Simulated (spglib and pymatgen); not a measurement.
# Sc3RuC4: one structure

Sc₃RuC₄: orthorhombic, a = 3.3209 Å, b = 4.4958 Å, c = 12.3947 Å, α = 90.00°, β = 90.00°, γ = 90.00°.

Task: Compute d for (0 1 -1) and (2 1 -1) and their interplanar angle.

Result: d(0 1 -1) = 4.226 Å, d(2 1 -1) = 1.545 Å, angle between normals 68.6°; both lie in the zone [0 -1 -1].

Task: Give the spacings of the planes (021) and (212) and the angle between them.

Result: d(021) = 2.212 Å, d(212) = 1.511 Å, angle between normals 68.0°; both lie in the zone [3 2 -4].

Task: Give the spacings of the planes (-1 2 0) and (-1 2 3) and the angle between them.

Result: d(-1 2 0) = 1.862 Å, d(-1 2 3) = 1.697 Å, angle between normals 24.3°; both lie in the zone [210].

The structure is the DFT-relaxed one (GGA, GGA+U or r2SCAN) of Materials Project entry mp-8996. Worked out with spglib and pymatgen to 0.01 Å.
